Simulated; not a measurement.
# Li5AuO4 (C2/m): the host for defect calculations, part 2 of 3

Aim: the runs on the perfect crystal Li5AuO4 (C2/m) that a defect calculation needs first.

Plane-wave PAW DFT, PBEsol; relaxation of the defect-free supercell in its symmetry (the session's first sound run).

So far: Set-up; Defect free supercell relaxed in its symmetry.

## 3. Defect free supercell relaxed from displaced atoms

This step: plane-wave PAW DFT, PBEsol; relaxation of the defect-free supercell from random displacements, a test of the host's stability.

pristine.rattled/input.yaml reads:

```yaml
crystal:
  lattice:
    - [9.4026852446, 0.0, -0.0254865171]
    - [0.0, 9.4040531707, 0.0]
    - [-2.0756250623, 0.0, 9.1635870882]
  atoms:
    - { symbol: Li, position: [0.0, 0.7924352985, 0.25] }
    - { symbol: Li, position: [0.25, 0.2924352985, 0.25] }
    - { symbol: Li, position: [0.0, 0.2825464211, 0.0] }
    - { symbol: Li, position: [0.25, 0.7825464211, 0.0] }
    - { symbol: Li, position: [0.0, 0.7174535789, 0.0] }
    - { symbol: Li, position: [0.25, 0.2174535789, 0.0] }
    - { symbol: Li, position: [0.0, 0.2075647015, 0.25] }
    - { symbol: Li, position: [0.25, 0.7075647015, 0.25] }
    - { symbol: Li, position: [0.0, 0.0, 0.0] }
    - { symbol: Li, position: [0.25, 0.5, 0.0] }
    - { symbol: Au, position: [0.0, 0.5, 0.25] }
    - { symbol: Au, position: [0.25, 0.0, 0.25] }
    - { symbol: O, position: [0.1278986199, 0.8526018284, 0.125090735] }
    - { symbol: O, position: [0.3778986199, 0.3526018284, 0.125090735] }
    - { symbol: O, position: [0.1221013801, 0.3526018284, 0.374909265] }
    - { symbol: O, position: [0.3721013801, 0.8526018284, 0.374909265] }
    - { symbol: O, position: [0.1278986199, 0.1473981716, 0.125090735] }
    - { symbol: O, position: [0.3778986199, 0.6473981716, 0.125090735] }
    - { symbol: O, position: [0.1221013801, 0.6473981716, 0.374909265] }
    - { symbol: O, position: [0.3721013801, 0.1473981716, 0.374909265] }
    - { symbol: Li, position: [0.0, 0.7924352985, 0.75] }
    - { symbol: Li, position: [0.25, 0.2924352985, 0.75] }
    - { symbol: Li, position: [0.0, 0.2825464211, 0.5] }
    - { symbol: Li, position: [0.25, 0.7825464211, 0.5] }
    - { symbol: Li, position: [0.0, 0.7174535789, 0.5] }
    - { symbol: Li, position: [0.25, 0.2174535789, 0.5] }
    - { symbol: Li, position: [0.0, 0.2075647015, 0.75] }
    - { symbol: Li, position: [0.25, 0.7075647015, 0.75] }
    - { symbol: Li, position: [0.0, 0.0, 0.5] }
    - { symbol: Li, position: [0.25, 0.5, 0.5] }
    - { symbol: Au, position: [0.0, 0.5, 0.75] }
    - { symbol: Au, position: [0.25, 0.0, 0.75] }
    - { symbol: O, position: [0.1278986199, 0.8526018284, 0.625090735] }
    - { symbol: O, position: [0.3778986199, 0.3526018284, 0.625090735] }
    - { symbol: O, position: [0.1221013801, 0.3526018284, 0.874909265] }
    - { symbol: O, position: [0.3721013801, 0.8526018284, 0.874909265] }
    - { symbol: O, position: [0.1278986199, 0.1473981716, 0.625090735] }
    - { symbol: O, position: [0.3778986199, 0.6473981716, 0.625090735] }
    - { symbol: O, position: [0.1221013801, 0.6473981716, 0.874909265] }
    - { symbol: O, position: [0.3721013801, 0.1473981716, 0.874909265] }
    - { symbol: Li, position: [0.5, 0.7924352985, 0.25] }
    - { symbol: Li, position: [0.75, 0.2924352985, 0.25] }
    - { symbol: Li, position: [0.5, 0.2825464211, 0.0] }
    - { symbol: Li, position: [0.75, 0.7825464211, 0.0] }
    - { symbol: Li, position: [0.5, 0.7174535789, 0.0] }
    - { symbol: Li, position: [0.75, 0.2174535789, 0.0] }
    - { symbol: Li, position: [0.5, 0.2075647015, 0.25] }
    - { symbol: Li, position: [0.75, 0.7075647015, 0.25] }
    - { symbol: Li, position: [0.5, 0.0, 0.0] }
    - { symbol: Li, position: [0.75, 0.5, 0.0] }
    - { symbol: Au, position: [0.5, 0.5, 0.25] }
    - { symbol: Au, position: [0.75, 0.0, 0.25] }
    - { symbol: O, position: [0.6278986199, 0.8526018284, 0.125090735] }
    - { symbol: O, position: [0.8778986199, 0.3526018284, 0.125090735] }
    - { symbol: O, position: [0.6221013801, 0.3526018284, 0.374909265] }
    - { symbol: O, position: [0.8721013801, 0.8526018284, 0.374909265] }
    - { symbol: O, position: [0.6278986199, 0.1473981716, 0.125090735] }
    - { symbol: O, position: [0.8778986199, 0.6473981716, 0.125090735] }
    - { symbol: O, position: [0.6221013801, 0.6473981716, 0.374909265] }
    - { symbol: O, position: [0.8721013801, 0.1473981716, 0.374909265] }
    - { symbol: Li, position: [0.5, 0.7924352985, 0.75] }
    - { symbol: Li, position: [0.75, 0.2924352985, 0.75] }
    - { symbol: Li, position: [0.5, 0.2825464211, 0.5] }
    - { symbol: Li, position: [0.75, 0.7825464211, 0.5] }
    - { symbol: Li, position: [0.5, 0.7174535789, 0.5] }
    - { symbol: Li, position: [0.75, 0.2174535789, 0.5] }
    - { symbol: Li, position: [0.5, 0.2075647015, 0.75] }
    - { symbol: Li, position: [0.75, 0.7075647015, 0.75] }
    - { symbol: Li, position: [0.5, 0.0, 0.5] }
    - { symbol: Li, position: [0.75, 0.5, 0.5] }
    - { symbol: Au, position: [0.5, 0.5, 0.75] }
    - { symbol: Au, position: [0.75, 0.0, 0.75] }
    - { symbol: O, position: [0.6278986199, 0.8526018284, 0.625090735] }
    - { symbol: O, position: [0.8778986199, 0.3526018284, 0.625090735] }
    - { symbol: O, position: [0.6221013801, 0.3526018284, 0.874909265] }
    - { symbol: O, position: [0.8721013801, 0.8526018284, 0.874909265] }
    - { symbol: O, position: [0.6278986199, 0.1473981716, 0.625090735] }
    - { symbol: O, position: [0.8778986199, 0.6473981716, 0.625090735] }
    - { symbol: O, position: [0.6221013801, 0.6473981716, 0.874909265] }
    - { symbol: O, position: [0.8721013801, 0.1473981716, 0.874909265] }
basis:
  ecutwfc: 420
  xc_grid: 2
hamiltonian:
  xc: pbesol
kpoints:
  mp_grid: { grid: [1, 1, 1] }
scf:
  occupations: { method: fermi_dirac, width: 0.01 }
  max_iter: 100
  lower_state_search: "off"
output:
  forces: true
relax:
  f_tol: 0.015
  max_steps: 120
  random_displacement: { amplitude: 0.06, seed: 3376 }
checkpoint:
  write: "../pristine.rattled.run"
  compress: false
  write_wavefunctions: false
  write_every: 100000
```

Launch:

```console
$ dft run input.yaml --threads 10 --pin off --max-ram 56524MiB --backend cuda --events-out ev --progress --plain --runs-dir out
```

Numbers of over 12 decimals in the logs are rounded to 6 here.

Output:

```text
[...]
GPU FFT provider: cuFFT
GPU libraries: cuBLAS 13.8.2, cuFFT 12.4.0, cuSOLVER 12.3.4
Crystal: 80 atoms, lattice volume = 809.778 Å³
Basis set: ecut = 420 eV, 15817 PW (Γ), exchange–correlation on 128×128×128 points (8 copies of the dense FFT grid, shifted against one another)
Bands: 312, of which v1, the nominal top of the filled ones, is band 232 counted from 1 (231 counted from 0)
Symmetry: 1 space group operations
k-points: 1
[...]
GPU buffer pool allocated for 262144 grid points (all kernels)
[...]
SCF iter   1: F=—  HF=-130166.526656 eV  |F-HF|=—  |Δ(HF+E_count)|=         —  Δρ=1.40e-2  dr2=1.35e0  ethr=1.77e-3  ⟨swp⟩=6.0  Hψ=1218  notcnv=0  defer=30
[...]
SCF iter   8: F=-130166.188653 eV  HF=-130166.188653 eV  |F-HF|=6.54e-7  |Δ(HF+E_count)|=   5.18e-7  Δρ=1.85e-5  dr2=2.94e-6  ethr=1.21e-9  ⟨swp⟩=4.0  Hψ=777  notcnv=0
SCF 1 converged in 8 iterations: F = -130166.188653 eV  dr2 = 2.94e-6
[...]
relax step   1: F+E_penalty+E_count = -130166.18865256 eV  Δ(F+E_penalty+E_count) = +0.000e0 eV  max|allowed force component| = 3.194e0 eV/Å  Δτ_max = 0.0000 Å  (8 SCF iters, dr2 threshold 5.63e-6 eV, accepted)
[... the SCF cycles and remarks between the steps are left out from here to the last step ...]
relax step   2: F+E_penalty+E_count = -130167.14261726 eV  Δ(F+E_penalty+E_count) = -9.540e-1 eV  max|allowed force component| = 5.502e-1 eV/Å  Δτ_max = 0.0870 Å  (6 SCF iters, dr2 threshold 1.00e-4 eV, accepted)
relax step   3: F+E_penalty+E_count = -130167.50006794 eV  Δ(F+E_penalty+E_count) = -3.575e-1 eV  max|allowed force component| = 7.815e-3 eV/Å  Δτ_max = 0.0749 Å  (8 SCF iters, dr2 threshold 1.89e-5 eV, accepted)
[...]
SCF iter   4: F=-130167.500068 eV  HF=-130167.500068 eV  |F-HF|=2.38e-8  |Δ(HF+E_count)|=   1.22e-7  Δρ=2.04e-6  dr2=3.46e-8  ethr=2.16e-11  ⟨swp⟩=3.0  Hψ=708  notcnv=0
SCF 4 converged in 4 iterations: F = -130167.500068 eV  dr2 = 3.46e-8
relax step   4: F+E_penalty+E_count = -130167.50006826 eV  Δ(F+E_penalty+E_count) = -3.148e-7 eV  max|allowed force component| = 7.824e-3 eV/Å  Δτ_max = 0.0000 Å  (4 SCF iters, accepted)
SCF converged after 4 iterations
Free energy (F): -130167.500068 eV
[...]
Internal energy: -130167.500068 eV  (E = F + TS)
E sigma→0 (E₀):  -130167.500068 eV
Fermi energy:    6.549750 eV
[...]
--- Forces (eV/Å), atoms counted from 1 ---
  atom   1  Li     0.00049084     0.00044610     0.00434503
  atom   2  Li     0.00159914     0.00506626    -0.00371337
  atom   3  Li    -0.00617414     0.00525403    -0.00080021
  atom   4  Li    -0.00141864     0.00218407     0.00163803
  atom   5  Li     0.00316298    -0.00341442     0.00310315
  atom   6  Li     0.00211491    -0.00652011     0.00471873
  atom   7  Li     0.00068163     0.00236409    -0.00295141
  atom   8  Li    -0.00404198    -0.00083324    -0.00131281
  atom   9  Li    -0.00016077    -0.00037542    -0.00287720
  atom  10  Li     0.00281548    -0.00097829    -0.00157659
  atom  11  Au    -0.00018539    -0.00448722    -0.00374374
  atom  12  Au     0.00350087    -0.00084839    -0.00014903
  atom  13  O      0.00390365    -0.00148472     0.00247833
  atom  14  O      0.00523825     0.00224308     0.00740431
  atom  15  O     -0.00580676    -0.00034918    -0.00405117
  atom  16  O     -0.00623344    -0.00345967    -0.00011006
  atom  17  O     -0.00131742    -0.00446180     0.00634213
  atom  18  O     -0.00036501    -0.00044123    -0.00186083
  atom  19  O      0.00004185     0.00359757    -0.00169273
  atom  20  O     -0.00602355    -0.00467993     0.00148028
  atom  21  Li     0.00392600     0.00098401     0.00486238
  atom  22  Li    -0.00098127     0.00423008    -0.00158325
  atom  23  Li     0.00200882    -0.00226442     0.00215763
  atom  24  Li     0.00326293     0.00688505     0.00103868
  atom  25  Li     0.00098829    -0.00604393     0.00217304
  atom  26  Li     0.00045141     0.00032591     0.00202657
  atom  27  Li     0.00232756    -0.00298600     0.00005037
  atom  28  Li     0.00478901    -0.00059295     0.00349791
  atom  29  Li    -0.00234293    -0.00059007     0.00059474
  atom  30  Li     0.00420445     0.00671207    -0.00103242
  atom  31  Au    -0.00055339     0.00315066     0.00117577
  atom  32  Au     0.00259243     0.00467733     0.00074933
  atom  33  O      0.00453238     0.00336188    -0.00529839
  atom  34  O      0.00170757     0.00326733     0.00099838
  atom  35  O      0.00021217     0.00135348     0.00499874
  atom  36  O     -0.00305898    -0.00284087    -0.00115744
  atom  37  O     -0.00213615     0.00502410     0.00675845
  atom  38  O      0.00364875    -0.00431710    -0.00406262
  atom  39  O     -0.00569064     0.00359330    -0.00564311
  atom  40  O      0.00100766    -0.00108963     0.00060315
[...]
atom  69  Li     0.00099244     0.00168695     0.00338214
  atom  70  Li    -0.00321978     0.00012335     0.00186056
  atom  71  Au    -0.00162993    -0.00190623    -0.00685647
  atom  72  Au     0.00154387     0.00244387    -0.00017060
  atom  73  O     -0.00187094     0.00710134     0.00019705
  atom  74  O     -0.00247079    -0.00264176    -0.00093326
  atom  75  O     -0.00184293    -0.00648267    -0.00096146
  atom  76  O     -0.00245466    -0.00133942     0.00096358
  atom  77  O      0.00349828    -0.00113410     0.00584063
  atom  78  O      0.00088316    -0.00399872    -0.00031904
  atom  79  O     -0.00194719     0.00111037    -0.00205745
  atom  80  O      0.00600610     0.00370590     0.00105376
  max |Σ_I F_I| component: 2.43e-5 eV/Å
--- Relaxed structure (4 steps of the walk, 4 accepted, 0 SCFs on fresh bases) ---
  F+E_penalty+E_count = -130167.50006826 eV   max|allowed force component| = 7.824e-3 eV/Å
  atoms:
    - { symbol: Li, position: [-0.000644, 0.792702, 0.249598] }
    - { symbol: Li, position: [0.249526, 0.292602, 0.249704] }
    - { symbol: Li, position: [-0.000427, 0.282290, -0.000367] }
    - { symbol: Li, position: [0.249335, 0.782396, -0.000311] }
    - { symbol: Li, position: [-0.000754, 0.718477, -0.000404] }
    - { symbol: Li, position: [0.249411, 0.218604, -0.000512] }
    - { symbol: Li, position: [-0.000458, 0.208101, 0.249735] }
    - { symbol: Li, position: [0.249467, 0.708224, 0.249779] }
    - { symbol: Li, position: [-0.000577, 0.000429, -0.000312] }
    - { symbol: Li, position: [0.249236, 0.500447, -0.000245] }
    - { symbol: Au, position: [-0.000484, 0.500445, 0.249763] }
    - { symbol: Au, position: [0.249420, 0.000476, 0.249624] }
    - { symbol: O, position: [0.127113, 0.853098, 0.124820] }
    - { symbol: O, position: [0.377142, 0.353104, 0.124678] }
    - { symbol: O, position: [0.121795, 0.353025, 0.374589] }
    - { symbol: O, position: [0.371615, 0.853103, 0.374569] }
    - { symbol: O, position: [0.127298, 0.147885, 0.124674] }
    - { symbol: O, position: [0.377161, 0.647886, 0.124904] }
    - { symbol: O, position: [0.121619, 0.647817, 0.374660] }
    - { symbol: O, position: [0.371779, 0.147876, 0.374385] }
    - { symbol: Li, position: [-0.000814, 0.792591, 0.749606] }
    - { symbol: Li, position: [0.249482, 0.292418, 0.749608] }
    - { symbol: Li, position: [-0.000533, 0.282535, 0.499582] }
    - { symbol: Li, position: [0.249327, 0.782197, 0.499734] }
    - { symbol: Li, position: [-0.000693, 0.718539, 0.499622] }
    - { symbol: Li, position: [0.249566, 0.218219, 0.499608] }
    - { symbol: Li, position: [-0.000642, 0.208061, 0.749493] }
    - { symbol: Li, position: [0.249172, 0.708057, 0.749703] }
    - { symbol: Li, position: [-0.000435, 0.000407, 0.499650] }
    - { symbol: Li, position: [0.249306, 0.500149, 0.499902] }
    - { symbol: Au, position: [-0.000589, 0.500369, 0.749617] }
    - { symbol: Au, position: [0.249383, 0.000301, 0.749699] }
    - { symbol: O, position: [0.127113, 0.852861, 0.624990] }
    - { symbol: O, position: [0.377311, 0.352924, 0.624963] }
    - { symbol: O, position: [0.121565, 0.352869, 0.874278] }
    - { symbol: O, position: [0.371570, 0.852991, 0.874652] }
    - { symbol: O, position: [0.127285, 0.147610, 0.624591] }
    - { symbol: O, position: [0.377112, 0.647780, 0.624997] }
    - { symbol: O, position: [0.121568, 0.647664, 0.874691] }
    - { symbol: O, position: [0.371615, 0.147754, 0.874527] }
    - { symbol: Li, position: [0.499417, 0.792712, 0.249703] }
    - { symbol: Li, position: [0.749514, 0.292765, 0.249671] }
    - { symbol: Li, position: [0.499584, 0.282633, -0.000255] }
    - { symbol: Li, position: [0.749228, 0.782630, -0.000335] }
    - { symbol: Li, position: [0.499333, 0.718352, -0.000286] }
    - { symbol: Li, position: [0.749568, 0.218398, -0.000233] }
    - { symbol: Li, position: [0.499525, 0.208199, 0.249629] }
    - { symbol: Li, position: [0.749376, 0.708269, 0.249761] }
    - { symbol: Li, position: [0.499163, 0.000417, -0.000177] }
    - { symbol: Li, position: [0.749675, 0.500620, -0.000318] }
    - { symbol: Au, position: [0.499347, 0.500452, 0.249675] }
    - { symbol: Au, position: [0.749431, 0.000496, 0.249744] }
    - { symbol: O, position: [0.627159, 0.853095, 0.124956] }
    - { symbol: O, position: [0.877395, 0.353036, 0.124857] }
    - { symbol: O, position: [0.621628, 0.353103, 0.374529] }
    - { symbol: O, position: [0.871568, 0.853065, 0.374600] }
    - { symbol: O, position: [0.627316, 0.147972, 0.124870] }
    - { symbol: O, position: [0.877299, 0.647872, 0.124912] }
    - { symbol: O, position: [0.621605, 0.647821, 0.374559] }
    - { symbol: O, position: [0.871720, 0.147801, 0.374607] }
    - { symbol: Li, position: [0.499210, 0.792617, 0.749589] }
    - { symbol: Li, position: [0.749509, 0.292680, 0.749551] }
    - { symbol: Li, position: [0.499602, 0.282509, 0.499884] }
    - { symbol: Li, position: [0.749425, 0.782483, 0.499819] }
    - { symbol: Li, position: [0.499436, 0.718272, 0.499688] }
    - { symbol: Li, position: [0.749451, 0.218242, 0.499611] }
    - { symbol: Li, position: [0.499584, 0.208043, 0.749913] }
    - { symbol: Li, position: [0.749270, 0.708062, 0.749695] }
    - { symbol: Li, position: [0.499365, 0.000343, 0.499509] }
    - { symbol: Li, position: [0.749563, 0.500425, 0.499511] }
    - { symbol: Au, position: [0.499432, 0.500416, 0.749828] }
    - { symbol: Au, position: [0.749317, 0.000323, 0.749628] }
    - { symbol: O, position: [0.627165, 0.852842, 0.624837] }
    - { symbol: O, position: [0.877286, 0.353016, 0.624668] }
    - { symbol: O, position: [0.621820, 0.353118, 0.874585] }
    - { symbol: O, position: [0.871538, 0.853000, 0.874533] }
    - { symbol: O, position: [0.627178, 0.147727, 0.624713] }
    - { symbol: O, position: [0.877185, 0.647834, 0.624857] }
    - { symbol: O, position: [0.621608, 0.647838, 0.874669] }
    - { symbol: O, position: [0.871500, 0.147738, 0.874431] }
```

Wall time 3.2 s (1 × NVIDIA H100 80GB HBM3 with 10 threads of AMD EPYC 7R13 (Zen 3), shared host); peak memory 1.1 GiB; 6.5 s of CPU time.

Step by step:

| step | energy less that of the first step (eV) | largest force component (eV/Å) |
| --- | --- | --- |
| 1 | 0.0000 | 3.1943 |
| 2 | -0.9540 | 0.5502 |
| 3 | -1.3114 | 0.0078 |
| 4 | -1.3114 | 0.0078 |

The relaxation ends 16 meV an atom lower than the displaced start, with a largest force component of 0.0078 eV/Å.

## 4. Host on a dense mesh

This step: plane-wave PAW DFT, PBEsol; single point of the defect-free host, a test of the k-point sampling.

System of this step: Li5AuO4 (C2/m). Symmetry: C2/m, No. 12, monoclinic system. Conventional cell: a = 4.701 Å, b = 9.404 Å, c = 4.698 Å, α = 90.00°, β = 102.92°, γ = 90.00°. Nearest to Li lie 4 O at 1.94 to 1.99 Å. Li has 4 O at 1.93 to 1.95 Å nearest. Nearest to Li lie 4 O at 2.03 Å. Nearest to Au lie 4 O at 2.00 Å. O has 5 Li at 1.93 to 2.03 Å and 1 Au at 2.00 Å nearest. Farther neighbours and most contacts between anions are not listed.

dense/input.yaml reads:

```yaml
crystal:
  lattice:
    - [2.3506713111, -4.7020265854, -0.0063716293]
    - [2.3506713111, 4.7020265854, -0.0063716293]
    - [-1.0378125311, 0.0, 4.5817935441]
  atoms:
    - { symbol: Li, position: [0.2075647015, 0.7924352985, 0.5] }
    - { symbol: Li, position: [0.7174535789, 0.2825464211, 0.0] }
    - { symbol: Li, position: [0.2825464211, 0.7174535789, 0.0] }
    - { symbol: Li, position: [0.7924352985, 0.2075647015, 0.5] }
    - { symbol: Li, position: [0.0, 0.0, 0.0] }
    - { symbol: Au, position: [0.5, 0.5, 0.5] }
    - { symbol: O, position: [0.4031954114, 0.1083990683, 0.25018147] }
    - { symbol: O, position: [0.8916009317, 0.5968045886, 0.74981853] }
    - { symbol: O, position: [0.1083990683, 0.4031954114, 0.25018147] }
    - { symbol: O, position: [0.5968045886, 0.8916009317, 0.74981853] }
basis:
  ecutwfc: 420
  xc_grid: 2
hamiltonian:
  xc: pbesol
kpoints:
  mp_grid: { grid: [7, 7, 6] }
scf:
  occupations: { method: fermi_dirac, width: 0.01 }
  max_iter: 100
  lower_state_search: "off"
checkpoint:
  write: "../dense.run"
  compress: false
  write_wavefunctions: false
  write_every: 100000
```

Launch:

```console
$ dft run input.yaml --threads 10 --pin off --max-ram 56524MiB --backend cpu --events-out ev --progress --plain --runs-dir out
```

Output:

```text
[...]
Crystal: 10 atoms, lattice volume = 101.222 Å³
Basis set: ecut = 420 eV, 1967 PW (Γ), exchange–correlation on 72×72×64 points (8 copies of the dense FFT grid, shifted against one another)
Bands: 39, of which v1, the nominal top of the filled ones, is band 29 counted from 1 (28 counted from 0)
Symmetry: 4 space group operations
[...]
k-points: 88 of 294
[...]
SCF iter   1: F=—  HF=-16270.998533 eV  |F-HF|=—  |Δ(HF+E_count)|=         —  Δρ=1.43e-2  dr2=1.77e-1  ethr=1.77e-3  ⟨swp⟩=6.6  Hψ=14608  notcnv=0  defer=19
[...]
SCF iter   3: F=—  HF=-16270.953961 eV  |F-HF|=—  |Δ(HF+E_count)|=   2.39e-3  Δρ=1.17e-3  dr2=1.10e-3  ethr=1.84e-5  ⟨swp⟩=2.1  Hψ=4946  notcnv=0  defer=261
automatic band count: iteration 3 solves 38 bands in place of 39: the levels show a gap, and the empty bands left out lie too high to hold charge; the band table lists the bands solved (type scf.n_extra_bands for more)
SCF iter   4: F=—  HF=-16270.953750 eV  |F-HF|=—  |Δ(HF+E_count)|=   2.11e-4  Δρ=3.99e-4  dr2=1.63e-4  ethr=1.89e-6  ⟨swp⟩=2.0  Hψ=5814  notcnv=0  defer=261
[...]
SCF iter   7: F=-16270.953672 eV  HF=-16270.953672 eV  |F-HF|=1.98e-8  |Δ(HF+E_count)|=   4.93e-7  Δρ=4.25e-6  dr2=2.69e-8  ethr=1.72e-10  ⟨swp⟩=2.7  Hψ=6352  notcnv=0
SCF 1 converged in 7 iterations: F = -16270.953672 eV  dr2 = 2.69e-8
[...]
SCF converged after 7 iterations
Free energy (F): -16270.953672 eV
[...]
Internal energy: -16270.953672 eV  (E = F + TS)
E sigma→0 (E₀):  -16270.953672 eV
Fermi energy:    6.557569 eV
[...]
```

The job ended after 1.3 s (10 threads; peak memory 0.73 GiB; 10 s of CPU time).

(Continued in part 3 of 3.)

[Logs are printed without paths, hosts, clocks, repeated set-up lines and the standing remarks that a program may print on its own settings, such as how far it seeks lower states.]

[Hosts, paths, dates, database ids (printed as entryN), source tags and the programs' standing remarks are cut or masked in the printed files.]

[Runs of the host that timed out are not shown.]

[For some hosts the program warned that the k-mesh of the response run may be too coarse for force constants and the static dielectric constant; such warnings are not always shown.]
